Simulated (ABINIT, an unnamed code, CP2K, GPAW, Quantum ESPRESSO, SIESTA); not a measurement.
## One structure in several programs: Li₂MgZrO₄ (P1, 8 atoms in the cell)

Self-consistent single point.

```yaml
crystal:
  lattice:
    - [-2.13118, 2.13118, 4.52144]
    - [2.13118, -2.13118, 4.52144]
    - [2.13118, 2.13118, -4.52144]
  atoms:
    - { symbol: Li, position: [0.51007, 0.49633, 0.00461] }
    - { symbol: Li, position: [0.73799, 0.24347, 0.48966] }
    - { symbol: Mg, position: [0.25383, 0.74174, 0.49903] }
    - { symbol: Zr, position: [0.99986, 0.99779, 0.00690] }
    - { symbol: O, position: [0.76415, 0.77397, 0.99969] }
    - { symbol: O, position: [0.22434, 0.22366, 0.99029] }
    - { symbol: O, position: [0.01402, 0.52385, 0.49907] }
    - { symbol: O, position: [0.49574, 0.99919, 0.51075] }
```

Shared settings, as the unnamed code writes them: kpoints.mp_grid.grid = 4 4 5; scf.occupations.method = fermi_dirac; scf.occupations.width = 0.05 eV. Potentials and cutoffs stand in the table.

```csv
code,model,pressure (GPa),largest force (eV/Å),gap on the mesh (eV),cutoff
ABINIT,"PBEsol, norm-conserving pseudopotentials (PseudoDojo nc-sr-04 PBEsol standard)",-5.82,0.889,3.082,42 Ha
Quantum ESPRESSO,"PBEsol, GBRV 1.5 ultrasoft (PBESOL) pseudopotentials",-5.53,0.891,3.086,40 Ry
SIESTA,"GGA PBEsol, numerical atomic orbitals DZP, PseudoDojo PBEsol standard norm-conserving potentials (rewritten from UPF to PSML)",-5.10,0.987,2.885,grid 400 Ry
unnamed code,"PBEsol, PAW files made with PBE",-5.95,0.887,3.086,default
GPAW,"PBEsol, GPAW PAW datasets PBEsol (made by gpaw-setup)",–,0.881,3.060,950 eV
CP2K,"PBEsol, GPW, DZVP-MOLOPT-SR-GTH basis, GTH-PBE potentials (GTH_POTENTIALS)",-4.00,–,3.067,grid 1000 Ry
```

Size of the force on each atom (eV/Å): Sizes of forces hide their directions.

```csv
code,Li1,Li2,Mg3,Zr4,O5,O6,O7,O8
ABINIT,0.116,0.183,0.314,0.889,0.331,0.310,0.571,0.488
Quantum ESPRESSO,0.117,0.181,0.312,0.891,0.320,0.305,0.576,0.485
SIESTA,0.126,0.175,0.365,0.987,0.309,0.319,0.549,0.531
unnamed code,0.117,0.181,0.313,0.887,0.326,0.306,0.571,0.487
GPAW,0.123,0.180,0.321,0.881,0.406,0.340,0.615,0.478
```

A dash marks a value that a program does not give, or that is left out as unsure.

Gaps are read on the mesh.

The spread over the programs that give each value: pressure within 1.95 GPa; largest force within 0.106 eV/Å; gap on the mesh within 0.201 eV.

SIESTA and CP2K use small atom-centred bases, whose incompleteness enters pressures, forces and empty levels differently from a plane-wave cutoff. The unnamed code's pressure is given at a fixed set of plane waves, as the other plane-wave codes print theirs; with its correction for the finite basis it is -5.59 GPa (the shift of 0.37 GPa shows how far the cutoff is from converged). The pressure of GPAW is left out: its cutoff lies under the one at which its stress was checked. In the pressure, CP2K (by 1.82) lies more than 1 GPa from the median of the plane-wave programs. In the gap, SIESTA (by 0.200) lies more than 0.12 eV from the median of the plane-wave programs. In the force vectors, SIESTA (by 0.402) and GPAW (by 0.095) lie more than 0.08 eV/Å from the median of the plane-wave programs.

The starting cell comes from a database of computed structures (which also holds hypothetical and non-ambient phases and stackings), without a prior relaxation at this level. Its atoms were displaced at random from the sites of space group no. 119.

Keys are those of the unnamed code.
